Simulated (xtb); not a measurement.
B(All)(Cl)(H) (C3H6BCl), SMILES C=CCBCl. All values are semi-empirical tight-binding results from xtb (GFN2-xTB unless named), good for trends rather than for accurate numbers. Geometry optimised at GFN2-xTB. The values are those of a single conformer.

Optimised geometry:

Bond lengths (Å): B1–C2 1.585, B1–Cl10 1.692, B1–H11 1.174, C2–C3 1.498, C2–H5 1.098, C2–H6 1.092, C3–C4 1.320, C3–H7 1.082, C4–H8 1.078, C4–H9 1.076. Bond angles (°): C2–B1–Cl10 119.7, C2–B1–H11 122.1, Cl10–B1–H11 118.1, B1–C2–C3 114.2, B1–C2–H5 106.6, B1–C2–H6 112.2, C3–C2–H5 107.7, C3–C2–H6 109.7, H5–C2–H6 106.0, C2–C3–C4 124.4, C2–C3–H7 115.3, C4–C3–H7 120.3, C3–C4–H8 121.8, C3–C4–H9 122.0, H8–C4–H9 116.2.

| Property | Result |
|---|---|
| orbital gap | 3.69 eV |
| dipole moment | 1.18 D |
| zero-point energy | 51.2 kcal/mol |
| G − E(el) at 298.15 K (modified RRHO) | 32.0 kcal/mol |
| static polarisability (D4 model) | 62.8 bohr³ |
| solvation energy, GFN2-xTB/ALPB(water) | -1.5 kcal/mol |
| solvation energy, GFN2-xTB/ALPB(ch2cl2) | -5.2 kcal/mol |

Give the atomic charges and the Wiberg bond orders between heavy atoms. (The exact figures need the calculation; the answer reports its results.)

charges (e) B1 0.32, C2 -0.15, C3 -0.03, C4 -0.10, H5 0.07, H6 0.06, H7 0.03, H8 0.04, H9 0.04, Cl10 -0.21, H11 -0.07. Bond orders B1–C2 1.02, C2–C3 1.03, C3–C4 1.97, B1–Cl10 1.19.
